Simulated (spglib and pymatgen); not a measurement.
Space group Pnma (No. 62); a = 8.140 Å, b = 4.936 Å, c = 9.016 Å, α = β = γ = 90.00°

```json
[
 {"atom": "Eu", "site": "4c", "symmetry": ".m.", "x": "0.0191", "y": "0.2500", "z": "0.3154"},
 {"atom": "Mg", "site": "4c", "symmetry": ".m.", "x": "0.1531", "y": "0.2500", "z": "0.9336"},
 {"atom": "Pb", "site": "4c", "symmetry": ".m.", "x": "0.2288", "y": "0.7500", "z": "0.1131"}
]
```

In the conventional cell, repeated periodically, the Mg atom at (0.1531, 0.2500, 0.9336) of the first cell is removed; no atom relaxes.

**Question.** What space group results, and how do the sites split?

**Answer.** Monoclinic, point group m (order 2, from 8), Pearson symbol mP11. (No energy is implied.) Sites in one of the equivalent settings:

Space group Pm (No. 6); a = 8.140 Å, b = 4.936 Å, c = 9.016 Å, α = 90.00°, β = 90.00°, γ = 90.00°

```
atom  site  symmetry       x       y       z
----  ----  --------  ------  ------  ------
Eu      1a         m  0.0191  0.0000  0.3154
Eu      1b         m  0.9809  0.5000  0.6846
Eu      1b         m  0.4809  0.5000  0.8154
Eu      1a         m  0.5191  0.0000  0.1846
Mg      1b         m  0.8469  0.5000  0.0664
Mg      1b         m  0.3469  0.5000  0.4336
Mg      1a         m  0.6531  0.0000  0.5664
Pb      1a         m  0.2712  0.0000  0.6131
Pb      1b         m  0.7288  0.5000  0.3869
Pb      1b         m  0.2288  0.5000  0.1131
Pb      1a         m  0.7712  0.0000  0.8869
```

Structure: Materials Project mp-1103008, relaxed with DFT. (spglib and pymatgen; tolerance 0.01 Å.)
